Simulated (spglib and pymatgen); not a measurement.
**LaZnSn in P6₃/mmc**

```cif
data_La4Sn4Zn4
_chemical_formula_sum 'La4 Zn4 Sn4'
_space_group_name_H-M_alt 'P63/mmc'
_space_group_IT_number 194
_space_group_name_Hall '-P 6c 2c'
_cell_length_a 4.58668
_cell_length_b 4.58668
_cell_length_c 17.30838
_cell_angle_alpha 90.000
_cell_angle_beta 90.000
_cell_angle_gamma 120.000
loop_
_atom_site_label
_atom_site_type_symbol
_atom_site_symmetry_multiplicity
_atom_site_Wyckoff_symbol
_atom_site_fract_x
_atom_site_fract_y
_atom_site_fract_z
_atom_site_occupancy
La1 La 2 b 0.00000 0.00000 0.25000 1
La2 La 2 a 0.00000 0.00000 0.00000 1
Zn1 Zn 4 f 0.33333 0.66667 0.15593 1
Sn1 Sn 4 f 0.66667 0.33333 0.11679 1
```

Problem. What layers does a cut along (001) meet, and what is the surface unit cell?

Solution. Surface mesh 4.587 Å × 4.587 Å, angle 120.0°, area 18.22 Å². The stacking repeats (up to a lateral shift) every 17.308 Å. Layers (atoms within 0.1 Å grouped), per mesh:

```csv
layer,height (Å),atoms,gap to next (Å)
1,0.00,Sn,0.68
2,0.68,Zn,1.63
3,2.31,La,1.63
4,3.93,Zn,0.68
5,4.61,Sn,2.02
6,6.63,La,2.02
7,8.65,Sn,0.68
8,9.33,Zn,1.63
9,10.96,La,1.63
10,12.59,Zn,0.68
11,13.27,Sn,2.02
12,15.29,La,2.02
```

Coordinates from mp-20190 of the Materials Project (computed, not measured). Worked out with spglib and pymatgen to 0.01 Å.
